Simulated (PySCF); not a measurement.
1,1-difluoropropane (C3H6F2), SMILES FC(CC)F.

Coordinates come from a B3LYP-D3(BJ)/def2-SVP optimisation. The values are those of a single conformer.

Calculation: PBE/def2-TZVP run with PySCF.

Symmetry labels are those of the subgroup Cs that the program uses (full group Cs).

Problem. List the valence orbital energies around the gap with their symmetry. (An estimate is asked for; the answer gives what the named calculation found.)

Solution. 
```
orbital  symmetry  energy (eV)
-------  --------  -----------
HOMO−7         A"       -11.11
HOMO−6         A'        -9.93
HOMO−5         A'        -9.63
HOMO−4         A"        -9.61
HOMO−3         A"        -9.22
HOMO−2         A'        -8.80
HOMO−1         A"        -8.51
HOMO           A'        -7.70
LUMO           A'         0.44
LUMO+1         A'         1.18
LUMO+2         A"         1.72
LUMO+3         A"         1.84
```
